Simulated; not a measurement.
Checking a run of the unnamed code on SnS (P-6m2, 2 atoms in the cell). The aim is a self-consistent single point with DFT, PBE, plane waves, default PAW files.

This input was run:

Input for a build of the unnamed code from before 0.2:
```yaml
crystal:
  lattice:
    - [3.697111, 0.000000, 0.000000]
    - [-1.848555, 3.201792, 0.000000]
    - [0.000000, 0.000000, 3.608197]
  atoms:
    - { symbol: Sn, position: [0.000000, 0.000000, 0.000000] }
    - { symbol: S, position: [0.666667, 0.333333, 0.500000] }
basis:
  ecutwfc: 30
kpoints:
  mp_grid: { grid: [10, 10, 9] }
hamiltonian:
  xc: pbe
  pseudopotentials: { kind: paw }
scf:
  occupations: { method: cold, width: 0.2 eV }
output:
  forces: true
  eigenvalues: true
  stress: true
```

Log, with long lists cut:

```
   [... lines left out ...]
WARN basis.ecutwfc = 30 eV is below the records' recommended cutoff, and the density's cutoff is lower with it unless basis.ecutrho_ratio is high enough to …
WARN dft: RAYON_NUM_THREADS=1 ignored (pool sized by the plan → 1); use --threads N
Pseudopotentials: kind: paw
Pseudopotential: Sn, paw, valence charge 14
Pseudopotential: S, paw, valence charge 6
Crystal: 2 atoms, lattice volume = 42.712 Å³
Basis set: ecut = 30 eV, 21 PW (Γ), exchange–correlation on 16×16×16 points (8 copies of the dense FFT grid, shifted against one another)
Bands: 12, of which v1, the nominal top of the filled ones, is band 10 counted from 1 (9 counted from 0)
Symmetry: 12 space group operations
Space group: P-6m2 (ITA 187), of the structure as read, at distance tolerance 3.5e-5 Å
k-points: 70 of 900 (time reversal used)
Initial density: superposition of atomic densities (neutral atoms: chi_scale 0, normalization atom), corrected by the library's trained network
Initial wavefunctions: pseudopotential atomic-orbital guess
Eigensolver: davidson
Functional: x = pbe(κ = 0.804, μ = 0.2195149727645171), c = pbe(β = 0.06672455060314922)
SCF iter   1: F=—  HF=-6596.146777 eV  |F-HF|=—  |Δ(HF+E_count)|=         —  Δρ=1.05e0  dr2=5.79e2  ethr=1.77e-3  ⟨swp⟩=1.0  Hψ=1127  notcnv=0
all-band conjugate gradients solve this SCF's bands
preconditioner: auto → LDOS
SCF iter   2: F=—  HF=-6307.482518 eV  |F-HF|=—  |Δ(HF+E_count)|=    2.89e2  S|Δr|=    0.00e0  Δρ=1.73e-1  dr2=1.99e1  ethr=1.77e-3  ⟨swp⟩=1.1  Hψ=1218  notcnv=0
   [... lines left out ...]
scf.n_bands, left out: 12 bands are too few, as the levels above may hold too much charge (the free energy left out is about 2.2e-15 eV a cell) …
the search or the solves at the SCF's close seem to have found levels that the self-consistency loop had missed (the run counts 1) …
SCF 1 converged in 10 iterations: F = -6296.927092 eV  dr2 = 1.58e-8
Stability not checked (fill_not_monotonic)
Free energy (F): -6296.927092 eV
Internal energy: -6296.923522 eV  (E = F + TS)
E sigma→0 (E₀):  -6296.925902 eV
Entropy (-TS):   -0.003570 eV (-1.785 meV/atom)
Fermi energy:    20.889250 eV
--- Forces (eV/Å), atoms counted from 1 ---
  atom   1  Sn    -0.00000000    -0.00000000     0.00000000
  atom   2  S     -0.00000000    -0.00000000     0.00000000
--- Stress (GPa, compression-positive) ---
     -861.488866       0.000000       0.000000
        0.000000    -861.488866       0.000000
        0.000000       0.000000    -816.245161
  P = ⅓ Tr σ = -846.4076 GPa (-8464.076 kbar)
  The stress holds no Pulay correction (an occupied level lies too near the plane-wave cutoff): it is that at fixed plane waves, as pw.x and ABINIT print it
```

Task: Is this run sound? If not, what is wrong?

Result: The run is not sound. The fault is this: a cutoff meant in Ry typed as a bare number, read as eV. A bare number is read in the key's own unit, and eV, Ry (13.6 eV) and Ha (27.2 eV) lie far apart, so the setting ends up far from the one that was meant. To fix it, convert the value to the unit that the key expects. The run converged in 10 iterations without an error; against the sound input the free energy goes up by 315 eV/atom and the pressure goes from 10.39 to -846.4 GPa.

An input that runs soundly differs in these lines (not the only fix; some lines may just follow from the change or write a value another way):
```diff
-  ecutwfc: 30
+  ecutwfc: 420.0 eV
```

With that input, the run converged in 6 iterations: free energy E − TS (on the zero of these files) -6926.6320 eV; Fermi level (on the code's own zero) 10.54 eV; pressure 10.39 GPa (DFT, PBE, plane waves, default PAW files).

On the sound input: the starting cell was generated: these elements placed on a structure prototype, without a prior relaxation; it need not be a known phase or ordering of this composition. With a pressure of about 10 GPa the cell is away from its equilibrium volume at this level. The unnamed code's pressure includes its estimate of the finite-basis (Pulay) stress. The run gives no clean gap (levels at the Fermi energy touch, overlap or are partly filled at this smearing), which alone does not show that the compound is a metal.
